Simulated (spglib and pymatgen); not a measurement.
**Sc2FeB2Ir5 structure problem**

An unreduced description of a crystal follows.

```cif
data_B4Fe2Ir10Sc4
_chemical_formula_sum 'B4 Fe2 Ir10 Sc4'
_space_group_name_H-M_alt 'P 1'
_space_group_IT_number 1
_cell_length_a 13.58999
_cell_length_b 13.24462
_cell_length_c 9.84773
_cell_angle_alpha 47.742
_cell_angle_beta 125.883
_cell_angle_gamma 167.055
loop_
_space_group_symop_operation_xyz
  'x, y, z'
loop_
_atom_site_label
_atom_site_type_symbol
_atom_site_fract_x
_atom_site_fract_y
_atom_site_fract_z
_atom_site_occupancy
B1 B 0.43087 0.33124 0.16794 1
B2 B 0.68019 0.32988 0.91862 1
B3 B 0.18155 0.58192 0.41726 1
B4 B 0.43087 0.58056 0.16794 1
Fe1 Fe 0.93087 0.95590 0.66794 1
Fe2 Fe 0.93087 0.45590 0.66794 1
Ir1 Ir 0.14571 0.10119 0.95310 1
Ir2 Ir 0.57693 0.03241 0.52188 1
Ir3 Ir 0.93087 0.95590 0.16794 1
Ir4 Ir 0.28481 0.87939 0.81400 1
Ir5 Ir 0.71603 0.45667 0.38278 1
Ir6 Ir 0.28481 0.09423 0.81400 1
Ir7 Ir 0.71603 0.81061 0.38278 1
Ir8 Ir 0.14571 0.45513 0.95310 1
Ir9 Ir 0.57693 0.81757 0.52188 1
Ir10 Ir 0.93087 0.45590 0.16794 1
Sc1 Sc 0.07819 0.92688 0.52062 1
Sc2 Sc 0.43087 0.13224 0.16794 1
Sc3 Sc 0.78355 0.98492 0.81526 1
Sc4 Sc 0.43087 0.77956 0.16794 1
```

Question: Determine the space group and list the independent atoms.

Answer: Tetragonal, point group 4/mmm, Pearson symbol tP20; the primitive cell holds 20 atoms. Sites, in one of the equivalent choices of origin:

Space group P4/mbm (No. 127); a = 9.365 Å, b = 9.365 Å, c = 3.044 Å, α = 90.00°, β = 90.00°, γ = 90.00°

| atom | site | symmetry | x | y | z |
|---|---|---|---|---|---|
| Sc | 4g | m.2m | 0.3237 | 0.1763 | 0.0000 |
| Fe | 2a | 4/m.. | 0.0000 | 0.0000 | 0.0000 |
| B | 4g | m.2m | 0.1247 | 0.3753 | 0.0000 |
| Ir | 2c | m.mm | 0.0000 | 0.5000 | 0.5000 |
| Ir | 8j | m.. | 0.0696 | 0.2156 | 0.5000 |

Coordinates from mp-22425 of the Materials Project (computed, not measured). (spglib and pymatgen; tolerance 0.01 Å.)
